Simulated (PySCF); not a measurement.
Gas-phase reaction: 3 InH + C₃H₆ (propylene) = 3 InCH₃

Computed with PySCF and rigid-rotor harmonic-oscillator thermochemistry at 1 bar. † marks an energy on the PBE0/def2-TZVP geometry and frequencies. MP2 and CCSD(T) freeze the core. All species are closed-shell singlets. B3LYP is the form with VWN-RPA correlation. In: scalar-relativistic def2 core potential, no spin-orbit coupling. InH, InCH₃: computed as isolated molecules; such fragments, hydroxides, amides, oligomers or adducts are transient or little studied in the gas. MP2 isn't extrapolated to the basis-set limit; its ΔH°(298 K) is -146.0 kJ in def2-SVP and -189.2 kJ in def2-TZVPP. CCSD(T) isn't extrapolated to the basis-set limit; its ΔH°(298 K) is -119.1 kJ in def2-SVP and -159.2 kJ in def2-TZVPP. The harmonic model lacks anharmonicity and excited electronic states, which grow with temperature; levels with a mode under 35 cm⁻¹ are left out. Internal rotation in C₃H₆ (propylene) is treated as a harmonic vibration of one conformer, which makes the entropy rough.

```tsv
level	ΔE electronic, kJ	ΔH°(298 K), kJ	ΔS°(298 K), J/K	ΔG°(2000 K), kJ
B3LYP/def2-TZVP†	-156	-133	-109	87
CCSD(T)/def2-SVP†	-143	-119	-109	100
CCSD(T)/def2-TZVPP†	-183	-159	-109	60
HF/def2-TZVP†	-117	-93	-109	126
MP2/def2-SVP†	-169	-146	-109	73
MP2/def2-TZVPP†	-213	-189	-109	30
r2SCAN/def2-TZVP†	-185	-161	-109	58
LDA/def2-TZVP†	-200	-176	-109	43
ωB97X-V/def2-TZVP†	-173	-150	-109	69
```
ΔH° is lowest at MP2/def2-TZVPP† and highest at HF/def2-TZVP†. No reference value is set beside these.
